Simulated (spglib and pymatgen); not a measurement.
Simulated powder pattern, Fe Kα, λ = 1.93735 Å (kinematic, ideal powder, no thermal factors, no anomalous dispersion; the 14 strongest lines at most, above 1 %, up to 2θ = 90°):

```json
[
 {"2θ (°)": "19.69", "I/Imax (%)": "19"},
 {"2θ (°)": "35.97", "I/Imax (%)": "15"},
 {"2θ (°)": "38.70", "I/Imax (%)": "42"},
 {"2θ (°)": "38.88", "I/Imax (%)": "28"},
 {"2θ (°)": "39.79", "I/Imax (%)": "100"},
 {"2θ (°)": "40.13", "I/Imax (%)": "69"},
 {"2θ (°)": "49.33", "I/Imax (%)": "54"},
 {"2θ (°)": "49.61", "I/Imax (%)": "57"},
 {"2θ (°)": "53.50", "I/Imax (%)": "33"},
 {"2θ (°)": "54.04", "I/Imax (%)": "34"},
 {"2θ (°)": "56.87", "I/Imax (%)": "21"},
 {"2θ (°)": "64.76", "I/Imax (%)": "22"},
 {"2θ (°)": "72.56", "I/Imax (%)": "36"},
 {"2θ (°)": "86.31", "I/Imax (%)": "23"}
]
```

### Question
Which structure gives this pattern?
A) Sr(ZnSn)2, P2₁/m (No. 11), a = 4.6429 Å, b = 4.6180 Å, c = 11.3310 Å, α = γ = 90.00°, β = 90.76°
B) ZnSnP2, I-42d (No. 122), a = b = 5.6475 Å, c = 11.3243 Å, α = β = γ = 90.00°
C) SrZnCl4, I4₁/a, origin choice 1 (No. 88), a = b = 6.5037 Å, c = 14.4243 Å, α = β = γ = 90.00°
D) ZnSnO3, R3c, hexagonal axes (No. 161), a = b = 5.3509 Å, c = 14.2244 Å, α = β = 90.00°, γ = 120.00°

### Answer
A, Sr(ZnSn)2, P2₁/m (No. 11), a = 4.6429 Å, b = 4.6180 Å, c = 11.3310 Å, α = γ = 90.00°, β = 90.76°

Other candidates: ZnSnP2, DFT-relaxed, Materials Project mp-4175; SrZnCl4, DFT-relaxed, Materials Project mp-23034; ZnSnO3, DFT-relaxed, Materials Project mp-13334.

Structure: Materials Project mp-1080049, relaxed with DFT. (spglib and pymatgen; tolerance 0.01 Å.)
